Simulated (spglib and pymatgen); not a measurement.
# NaFe3H6(SO7)2: one structure

```
CELL_PARAMETERS angstrom
      3.70584     2.13957     5.58109
     -3.70584     2.13957     5.58109
      0.00000    -4.27914     5.58109
ATOMIC_POSITIONS crystal
  Na 0.00000 0.00000 0.00000
  Fe 0.00000 0.00000 0.50000
  Fe 0.50000 0.00000 0.00000
  Fe 0.00000 0.50000 0.00000
  H  0.71711 0.30589 0.30589
  H  0.28289 0.69411 0.69411
  H  0.30589 0.71711 0.30589
  H  0.69411 0.28289 0.69411
  H  0.30589 0.30589 0.71711
  H  0.69411 0.69411 0.28289
  S  0.68715 0.68715 0.68715
  S  0.31285 0.31285 0.31285
  O  0.25706 0.88155 0.25706
  O  0.74294 0.11845 0.74294
  O  0.25706 0.25706 0.88155
  O  0.74294 0.74294 0.11845
  O  0.88155 0.25706 0.25706
  O  0.11845 0.74294 0.74294
  O  0.17326 0.17326 0.50267
  O  0.82674 0.82674 0.49733
  O  0.50267 0.17326 0.17326
  O  0.49733 0.82674 0.82674
  O  0.17326 0.50267 0.17326
  O  0.82674 0.49733 0.82674
  O  0.40113 0.40113 0.40113
  O  0.59887 0.59887 0.59887
```

Question: Convert this structure to an XYZ file.

Answer: 
```xyz
26
Lattice="3.7058 2.1396 5.5811 -3.7058 2.1396 5.5811 0.0000 -4.2791 5.5811" Properties=species:S:1:pos:R:3 pbc="T T T"
Na     3.7058     2.1396     5.5811
Fe     0.0000     2.1396    13.9527
Fe     1.8529     1.0698     2.7905
Fe    -1.8529     1.0698     2.7905
H      1.5239     0.8798     7.4167
H     -1.5239    -0.8798     9.3266
H     -1.5239     0.8798     7.4167
H      1.5239    -0.8798     9.3266
H      0.0000    -1.7597     7.4167
H      0.0000     1.7597     9.3266
S      0.0000     0.0000    11.5052
S      0.0000     0.0000     5.2381
O     -2.3143     1.3361     7.7894
O      2.3143    -1.3361     8.9539
O      0.0000    -2.6723     7.7894
O      0.0000     2.6723     8.9539
O      2.3143     1.3361     7.7894
O     -2.3143    -1.3361     8.9539
O      0.0000    -1.4096     4.7394
O      0.0000     1.4096    12.0039
O      1.2207     0.7048     4.7394
O     -1.2207    -0.7048    12.0039
O     -1.2207     0.7048     4.7394
O      1.2207    -0.7048    12.0039
O      0.0000     0.0000     6.7163
O      0.0000     0.0000    10.0270
```

Structure: Materials Project mp-604429, relaxed with DFT. Worked out with spglib and pymatgen to 0.01 Å.
